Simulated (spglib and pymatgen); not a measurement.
# TiPt8 in I4/mmm

Space group I4/mmm (No. 139); a = 8.360 Å, b = 8.360 Å, c = 3.912 Å, α = 90.00°, β = 90.00°, γ = 90.00°

```csv
atom,site,symmetry,x,y,z
Ti,2a,4/mmm,0.0000,0.0000,0.0000
Pt,8h,m.2m,0.3381,0.3381,0.0000
Pt,8i,m2m.,0.0000,0.3293,0.0000
```

All Pt atoms are moved by 0.15 Å along [100], the rest is kept.

**Question.** What space group results, and how do the sites split?

**Answer.** Orthorhombic, point group mm2 (order 4, from 16), Pearson symbol oI18. Sites in one of the equivalent settings:

Space group Imm2 (No. 44); a = 3.912 Å, b = c = 8.360 Å, α = β = γ = 90.00°

```csv
atom,site,symmetry,x,y,z
Ti,2a,mm2,0.0000,0.0000,0.0000
Pt,4d,m..,0.0000,0.3381,0.3561
Pt,4d,m..,0.5000,0.1619,0.1798
Pt,2a,mm2,0.0000,0.0000,0.6887
Pt,2a,mm2,0.0000,0.0000,0.3472
Pt,4d,m..,0.0000,0.3293,0.0179
```

Structure: Materials Project mp-30852, relaxed with DFT. Worked out with spglib and pymatgen to 0.01 Å.
